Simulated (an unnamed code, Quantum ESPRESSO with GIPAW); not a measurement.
# C_Q, η_Q and the second-order shift of 25Mg in Mg2H2O3

A plane-wave PAW calculation (PBEsol, the unnamed code) gives this electric field gradient, in 10²¹ V/m² and Cartesian axes, at one Mg site of Mg2H2O3 (atom 1; MgO6; site symmetry 3m):

```
     -0.1351        0.0000        0.0000
      0.0000       -0.1351        0.0000
      0.0000        0.0000        0.2701
```

25Mg has spin 5/2, Q = 0.1994 barn and |γ|/2π = 2.6083 MHz/T. The cell is the P-3m1 form of a database entry, atoms relaxed, static and at 0 K. The PAW files were made for PBE.

**Task.** Find C_Q, η_Q and ν_Q, and the shift and width of the central transition under fast MAS at 16.4 T and 20 T.

1. The tensor is symmetric and traceless. Its eigenvalues, ordered by size, are V_xx = -0.1351, V_yy = -0.1351 and V_zz = 0.2701.

2. η_Q = (V_xx − V_yy)/V_zz = 0.000.

3. C_Q = eQV_zz/h. One unit of 10²¹ V/m² with one barn gives 24.18 MHz, so C_Q = 24.18 × 0.1994 × 0.2701 = 1.302 MHz. A spectrum shows its size, not its sign.

4. ν_Q = 3C_Q/[2I(2I−1)] = 0.195 MHz in size, and P_Q = |C_Q|√(1 + η²/3) = 1.302 MHz.

5. The resonances lie at ν0 = 42.78 and 52.17 MHz, so ν_Q/ν0 is 0.005 at most and second order holds. The centre of gravity moves by δ_Q = −(3/40)(P_Q/ν0)² F × 10⁶ ppm, with F = [I(I+1) − 3/4]/[I²(2I−1)²] = 0.08: -5.56 ppm at 16.4 T and -3.74 ppm at 20 T.

6. Summing the second-order term over orientations gives a full width of 11.9 ppm (0.51 kHz) and 8.01 ppm (0.42 kHz). In ppm both fall as 1/B²: (16.4/20)² = 0.672. The spinning rate must pass the static width for this shape to show cleanly.

Wall times in the study that this comes from, which may hold more runs than are used here (PBEsol, Mg2H2O3, 7 atoms), on shared hosts:

| program | run | k-mesh | cutoff | hardware | runs | wall time |
| --- | --- | --- | --- | --- | --- | --- |
| unnamed code | SCF and fields at the nuclei | 7×7×3 | 420 eV | 4 threads of Arm Neoverse V1 | 1 | 0.6 s |

Each time is that of one step. Some steps read the files of earlier runs, which need not all be listed here.

[Banner, clock, file and message-heading lines were taken out of the pw.x and gipaw.x logs.]

[Logs are printed without paths, hosts, clocks, repeated set-up lines and the standing remarks that a program may print on its own settings, such as how far it seeks lower states.]

[Hosts, paths, dates, database ids (printed as entryN), source tags and the programs' standing remarks are cut or masked in the printed files.]

[This study's Quantum ESPRESSO runs used a patched development version (8.0dev).]
